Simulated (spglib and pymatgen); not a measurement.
Space group Ibam (No. 72); a = 5.421 Å, b = 10.820 Å, c = 5.865 Å, α = β = γ = 90.00°

| atom | site | symmetry | x | y | z |
|---|---|---|---|---|---|
| Na | 8g | .2. | 0.0000 | 0.2395 | 0.2500 |
| Na | 4b | 222 | 0.0000 | 0.5000 | 0.2500 |
| Ag | 4c | ..2/m | 0.0000 | 0.0000 | 0.0000 |
| O | 8j | ..m | 0.2747 | 0.1356 | 0.0000 |

Q: Compute the powder pattern for Cu Kα radiation (λ = 1.54184 Å).

A: Simulated powder pattern, Cu Kα, λ = 1.54184 Å (kinematic, ideal powder, no thermal factors, no anomalous dispersion; the 30 strongest lines at most, above 1 %, up to 2θ = 90°):

| 2θ (°) | d (Å) | I/Imax (%) | hkl |
|---|---|---|---|
| 16.39 | 5.410 | 58 | (020) |
| 18.30 | 4.847 | 100 | (110) |
| 27.82 | 3.207 | 11 | (121) |
| 29.75 | 3.003 | 27 | (130) |
| 30.48 | 2.933 | 10 | (002) |
| 33.05 | 2.711 | 36 | (200) |
| 33.12 | 2.705 | 35 | (040) |
| 34.80 | 2.578 | 46 | (022) |
| 35.79 | 2.509 | 83 | (112) |
| 37.10 | 2.423 | 19 | (220) |
| 43.12 | 2.098 | 64 | (132) |
| 45.11 | 2.010 | 14 | (150) |
| 47.49 | 1.915 | 47 | (240) |
| 48.74 | 1.868 | 38 | (222) |
| 51.25 | 1.782 | 8.4 | (310) |
| 55.42 | 1.658 | 20 | (152) |
| 60.25 | 1.536 | 10 | (062) |
| 60.81 | 1.523 | 19 | (312) |
| 63.44 | 1.466 | 9.3 | (004) |
| 66.02 | 1.415 | 14 | (332) |
| 69.33 | 1.355 | 6.5 | (400) |
| 69.50 | 1.352 | 6.2 | (080) |
| 70.46 | 1.336 | 9.2 | (262) |
| 71.10 | 1.326 | 14 | (172) |
| 73.42 | 1.290 | 6.6 | (204) |
| 73.46 | 1.289 | 6.5 | (044) |
| 75.88 | 1.254 | 6.6 | (352) |
| 79.97 | 1.200 | 7.4 | (422) |
| 82.94 | 1.164 | 15 | (244) |
| 89.98 | 1.090 | 8.7 | (372) |

Structure: Materials Project mp-3527, relaxed with DFT. Analysis: spglib and pymatgen, 0.01 Å.
